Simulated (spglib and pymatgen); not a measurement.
## Ce(CuSn)$_{2}$ structure problem

An unreduced description of a crystal follows.

```xyz
10
Lattice="-0.1135 4.4638 0.1452 -4.2751 4.6742 -9.5713 0.1698 -4.8356 11.3261" Properties=species:S:1:pos:R:3 pbc="T T T"
Ce    -1.1491     1.2551     7.1721
Ce    -1.3245     3.6775     1.2976
Cu    -2.7975     1.3384     3.3233
Cu    -3.8377     3.8045    -4.5703
Cu    -2.2629     1.4959    -1.0985
Cu    -0.0972    -1.0271     9.4229
Sn    -3.7919     1.3887     1.0017
Sn    -2.1781    -0.9219     4.5646
Sn    -0.1821     1.3907     3.7598
Sn    -2.8434     3.7543    -2.2486
```

**Question.** What is the symmetry of this crystal? Give space group, standard cell and sites.

**Answer.** Tetragonal, point group 4/mmm, Pearson symbol tP10; the primitive cell holds 10 atoms. Sites, in one of the equivalent choices of origin:

Space group P4/nmm, origin choice 1 (No. 129); a = 4.4676 Å, b = 4.4676 Å, c = 10.5724 Å, α = 90.00°, β = 90.00°, γ = 90.00°

| atom | site | symmetry | x | y | z |
|---|---|---|---|---|---|
| Ce | 2c | 4mm | 0.0000 | 0.5000 | 0.2391 |
| Cu | 2a | -4m2 | 0.0000 | 0.0000 | 0.0000 |
| Cu | 2c | 4mm | 0.5000 | 0.0000 | 0.3648 |
| Sn | 2b | -4m2 | 0.5000 | 0.5000 | 0.5000 |
| Sn | 2c | 4mm | 0.5000 | 0.0000 | 0.1258 |

Coordinates from mp-1080173 of the Materials Project (computed, not measured). Worked out with spglib and pymatgen to 0.01 Å.
